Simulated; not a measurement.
The structure below was handed to an optimiser as a first guess. HfF3(CH3), start shape: tetrahedral.

```xyz
8

Hf     0.5064     0.8770     0.3580
F      0.5064     0.8770     2.6124
F      2.6318     0.8770    -0.3934
F     -0.5564     2.7177    -0.3934
C     -0.6434    -1.1144    -0.4549
H     -0.2217    -1.4115    -1.4152
H     -0.5183    -1.9252     0.2627
H     -1.7047    -0.8977    -0.5762
```
Charge 0, spin multiplicity 1.

The numbers are results of B3LYP (VWN5)/def2-TZVP with def2 ECPs, restricted, not measurements.

After 20 energy evaluations the energy has fallen by 78.2 kcal/mol and the intended bonds are there, in a shape that is tetrahedral. The end point (C3v): minimum.

Final distances Hf1–F2 1.914 Å, Hf1–F3 1.914 Å, Hf1–F4 1.914 Å, Hf1–C5 2.218 Å; angles at Hf1 106, 106, 106, 113, 113, 113°.

Spin–orbit coupling is left out, which matters for heavy atoms. Bonds are judged by distance (1.2 times the sum of covalent radii, 1.32 for bridging hydrogen, 1.5 where pieces are held stiffly; atoms across a flat four-ring of two O, N, S or halogen bridges, and doubly bridged s-block atoms, are not joined).
